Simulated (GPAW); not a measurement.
# Do energy and pressure agree? Two volumes of BaF₂ (I4mm, 3 atoms in the cell)

```
BaF2
1.0
    0.00000     3.09070     3.09070
    3.09070     0.00000     3.09070
    3.09070     3.09070     0.00000
Ba F
1 2
Direct
  0.00809   0.00809   0.99191
  0.25000   0.25000   0.25000
  0.75000   0.75000   0.75000
```

Method of the run: PBE, GPAW PAW datasets PBE (gpaw-data 1.0.1) (plane waves; GPAW).

Settings: mode = pw; ecut = 2160 eV; xc = PBE; kpts = 3 3 3; mesh shift (steps) = 0 0 0; occupations.name = fermi-dirac; occupations.width = 0.01 eV; nbands = -8; convergence.bands = -6; symmetry.symmorphic = false. This cutoff ends a ladder whose last two steps agree within 1 meV/atom.

The second cell is the first with its lattice scaled by 0.98, at the same fractional positions.

The starting cell has typed, rounded lattice constants, without a prior relaxation at this level. Its lattice was rescaled by up to half a per cent. One atom was moved a little off its site on purpose.

| cell | volume (Å³/atom) | pressure (GPa) | F less the first cell's (meV/atom) |
|---|---|---|---|
| first | 19.6825 | 2.72 | 0.00 |
| second | 18.5250 | 7.32 | ? |

### Question
Estimate the energy of the second cell from the pressures, and the bulk modulus between the two volumes.

### Answer
With P = −dF/dV, the trapezoid gives ΔF ≈ −(P₁ + P₂)/2 · ΔV = −(5.020 GPa) · (-1.1575 Å³) = 36.27 meV/atom (1 eV/Å³ = 160.22 GPa). The modulus at fixed fractional positions is B = −ΔP/Δln V = 76 GPa, a mean over the interval; zero pressure lies outside it, so this is not the modulus at equilibrium. P(V) is curved, so the trapezoid lies high by about |ΔV|³·B·(1 + B′)/(12·V̄²) = 0.84 meV/atom for an assumed B′ = 4, which leaves 35.43 meV/atom. The runs gave 35.44 meV/atom, a miss of 0.01 meV/atom. Cases were kept where this miss is small, so the page shows the method and is no test of it.

Left out of this page: 15 runs of the series outside the window shown, repeating another row's setting, or not comparable.
